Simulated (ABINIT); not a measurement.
# A self-consistent single point of CaZn (P1, 2 atoms in the cell) with ABINIT

Method: PBEsol, PAW (JTH v2.0 PBE PAW, files made for PBE) (plane waves; ABINIT).

The input file:

```
# CaZn, JTH v2.0 PBE PAW
pp_dirpath "./"
pseudos "Ca.GGA_PBE-JTH.xml, Zn.GGA_PBE-JTH.xml"
acell 4.8560806554 4.8560806554 4.8560808390 Angstrom
rprim
         0.4034096917    0.2329086109    0.8848808957
        -0.4034096917    0.2329086109    0.8848808957
         0.0000000000   -0.4658174102    0.8848808623
natom 2
ntypat 2
znucl 20 30
typat 1 2
xred
         0.9964290000    0.9974650000    0.9942260000
         0.5035710000    0.5025350000    0.5057740000
ecut 816 eV
pawecutdg 1633 eV
pawxcdev 0
ixc -116133
occopt 7
tsmear 0.00734986
nband 16
kptopt 1
ngkpt 7 7 7
nshiftk 1
shiftk 0 0 0
nstep 100
tolvrs 1.0e-10
prtwf 0
prtden 0
enunit 1
```

The program printed (abridged):

```
 Symmetries : space group P1 (#  1); Bravais aP (primitive triclinic)

 -outvars: echo values of preprocessed input variables --------
            acell      9.1766625179E+00  9.1766625179E+00  9.1766628649E+00 Bohr
             ecut      2.99874495E+01 Hartree
           enunit           1
              ixc     -116133
         kptrlatt        7    0    0      0    7    0      0    0    7
          kptrlen      5.18273619E+01
            natom           2
            nband          16
            ngfft          48      48      48
          ngfftdg          64      64      64
             nkpt         172
            nstep         100
             nsym           1
           ntypat           2
           occopt           7
        pawecutdg      6.00116484E+01 Hartree
         pawxcdev           0
            rprim      4.0340969170E-01  2.3290861090E-01  8.8488089570E-01
                      -4.0340969170E-01  2.3290861090E-01  8.8488089570E-01
                       0.0000000000E+00 -4.6581741020E-01  8.8488086230E-01
          spgroup           1
           tolvrs      1.00000000E-10
           tsmear      7.34986000E-03 Hartree
            typat      1  2
           useylm           1
             xred      9.9642900000E-01  9.9746500000E-01  9.9422600000E-01
                       5.0357100000E-01  5.0253500000E-01  5.0577400000E-01
            znucl       20.00000   30.00000

== DATASET  1 ==================================================================

 Real(R)+Recip(G) space primitive vectors, cartesian coordinates (Bohr,Bohr^-1):
 R(1)=  3.7019546  2.1373237  8.1202533  G(1)=  0.1350638  0.0779791  0.0410496
 R(2)= -3.7019546  2.1373237  8.1202533  G(2)= -0.1350638  0.0779791  0.0410496
 R(3)=  0.0000000 -4.2746493  8.1202533  G(3)=  0.0000000 -0.1559582  0.0410496
 Unit cell volume ucvol=  3.8549820E+02 bohr^3
 Angles (23,13,12)=  4.75830138E+01  4.75830138E+01  4.75830171E+01 degrees

 Coarse grid specifications (used for wave-functions):

 getcut: wavevector=  0.0000  0.0000  0.0000  ngfft=  48  48  48
         ecut(hartree)=     29.987   => boxcut(ratio)=   2.12205

 Fine grid specifications (used for densities):

 getcut: wavevector=  0.0000  0.0000  0.0000  ngfft=  64  64  64
         ecut(hartree)=     60.012   => boxcut(ratio)=   2.00036

   5.38350349E+02                                ecore*ucvol(ha*bohr**3)

_setup2: Arith. and geom. avg. npw (full set) are    3023.431    3023.423

--- !BeginCycle
solver: {iscf: 17, nstep: 100, nline: 4, wfoptalg: 10, }
tolerances: {tolvrs: 1.00E-10, }
...

     iter   Etot(hartree)      deltaE(h)  residm     nres2
 ETOT  1  -100.36097370333    -1.004E+02 1.761E+01 1.634E+01
 ETOT  2  -101.29985515251    -9.389E-01 6.607E-01 1.022E+01
 ETOT  3  -101.29218103450     7.674E-03 4.806E-01 2.418E+00
 ETOT  4  -101.29201944582     1.616E-04 1.101E-01 1.648E+00
 ETOT  5  -101.29072602057     1.293E-03 5.419E-02 1.328E-01
 ETOT  6  -101.29063989301     8.613E-05 4.215E-02 3.405E-02
   [... 4 lines left out ...]
 ETOT 11  -101.29062340950    -2.172E-09 2.073E-03 3.152E-07
 ETOT 12  -101.29062340919     3.034E-10 1.854E-03 2.420E-08
 ETOT 13  -101.29062340926    -6.312E-11 1.850E-03 4.508E-09
 ETOT 14  -101.29062340925     2.274E-12 5.081E-03 5.736E-10
 ETOT 15  -101.29062340926    -3.283E-12 1.589E-03 2.923E-11

 At SCF step   15       nres2   =  2.92E-11 < tolvrs=  1.00E-10 =>converged.

 Cartesian components of stress tensor (hartree/bohr^3)
  sigma(1 1)=  3.04977758E-05  sigma(3 2)=  7.70836293E-07
  sigma(2 2)=  3.17620827E-05  sigma(3 1)= -3.05713972E-07
  sigma(3 3)=  7.12548165E-05  sigma(2 1)=  2.09068627E-07

 ----iterations are completed or convergence reached----

 reduced coordinates (array xred) for    2 atoms
       0.996429000000      0.997465000000      0.994226000000
       0.503571000000      0.502535000000      0.505774000000
 cartesian forces (eV/Angstrom) at end:
    1      0.00661200216032    -0.01984816948773     0.24608733830906
    2     -0.00661200216032     0.01984816948773    -0.24608733830906
 frms,max,avg= 1.4259108E-01 2.4608734E-01  -1.590E-04  3.837E-04  7.815E-04 e/A
 length scales=  9.176662517910  9.176662517910  9.176662864864 bohr
              =  4.856080655400  4.856080655400  4.856080839000 angstroms
 Fermi (or HOMO) energy (eV) =   4.77632   Average Vxc (eV)=  -8.64506
 Eigenvalues (   eV  ) for nkpt= 172  k points:
 kpt#   1, nband= 16, wtk=  0.00292, kpt=  0.0000  0.0000  0.0000 (reduced coord)
 -36.46581  -17.55724  -17.49477  -17.49467   -2.26973   -2.24055   -2.23981   -2.19492
  -2.19471   -1.24885    5.91026    6.90251    7.63734    7.63941    8.44789    8.45282
 prteigrs : prtvol=0 or 1, do not print more k-points.

--- !EnergyTerms
comment             : Components of total free energy in Hartree
kinetic             :  1.68132517897353E+01
hartree             :  2.87890479931048E+01
xc                  : -6.21986839577283E+00
Ewald energy        : -6.00344891209591E+01
psp_core            :  1.39650549208245E+00
local_psp           : -1.01108826128762E+02
spherical_terms     :  1.90748780706028E+01
internal            : -1.01289500299969E+02
'-kT*entropy'       : -1.12221191313720E-03
total_energy        : -1.01290622511882E+02
total_energy_eV     : -2.75625801058918E+03
...

-Cartesian components of stress tensor (GPa)         [Pressure= -1.3094E+00 GPa]
- sigma(1 1)=  8.97275392E-01  sigma(3 2)=  2.26787829E-02
- sigma(2 2)=  9.34472578E-01  sigma(3 1)= -8.99441408E-03
- sigma(3 3)=  2.09638873E+00  sigma(2 1)=  6.15101035E-03

 Calculation completed.
```

The run converged in 15 iterations.

The starting cell comes from a database of computed structures (which also holds hypothetical and non-ambient phases and stackings), without a prior relaxation at this level. Its atoms were displaced at random from the sites of space group no. 166. The potentials were made for another functional than the one used.

Cost on one core of a shared machine: roughly 7 min.
